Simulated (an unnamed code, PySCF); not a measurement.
This triplet is an excited state, 0.37 eV above the relaxed singlet at the level frozen-core CCSD(T)/cc-pVTZ // B3LYP-D3(BJ)/def2-TZVP (unnamed code).

B3LYP has the VWN-RPA correlation part, as in Gaussian. 

Z-matrix (Å, degrees):
```
Ge
C 1 1.9894
H 2 1.0899 1 110.45
H 2 1.0900 3 108.63 1 -121.22
H 2 1.0916 3 109.52 4 -119.56
B 1 2.0075 2 121.48 3 120.63
H 6 1.1856 1 121.18 2 -179.96
H 6 1.1934 7 123.92 1 -179.81
```
Charge 0, spin multiplicity 3.

Predict the highest occupied spin orbital, total energy and dipole moment from B3LYP-D3(BJ)/def2-TZVP (PySCF).


highest occupied spin orbital: -5.68 eV
total energy: -2142.9695 Ha
dipole moment: 1.64 D
